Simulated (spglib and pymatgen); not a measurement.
```cif
data_Cd4Hg2
_chemical_formula_sum 'Cd4 Hg2'
_space_group_name_H-M_alt 'I4/mmm'
_space_group_IT_number 139
_space_group_name_Hall '-I 4 2'
_cell_length_a 4.01805
_cell_length_b 4.01805
_cell_length_c 8.58174
_cell_angle_alpha 90.000
_cell_angle_beta 90.000
_cell_angle_gamma 90.000
loop_
_atom_site_label
_atom_site_type_symbol
_atom_site_symmetry_multiplicity
_atom_site_Wyckoff_symbol
_atom_site_fract_x
_atom_site_fract_y
_atom_site_fract_z
_atom_site_occupancy
Cd1 Cd 4 e 0.00000 0.00000 0.33421 1
Hg1 Hg 2 a 0.00000 0.00000 0.00000 1
```

Describe the stacking of atomic layers parallel to (101) and the surface mesh of an ideal cut.

Surface mesh 4.018 Å × 5.146 Å, angle 113.0°, area 19.04 Å². The stacking repeats (up to a lateral shift) every 3.639 Å. Layers (atoms within 0.1 Å grouped), per mesh:

```csv
layer,height (Å),atoms,gap to next (Å)
1,0.00,Hg,1.22
2,1.22,Cd,1.21
3,2.42,Cd,1.22
```

Structure: Materials Project mp-11299, relaxed with DFT. By spglib and pymatgen, symprec 0.01 Å.
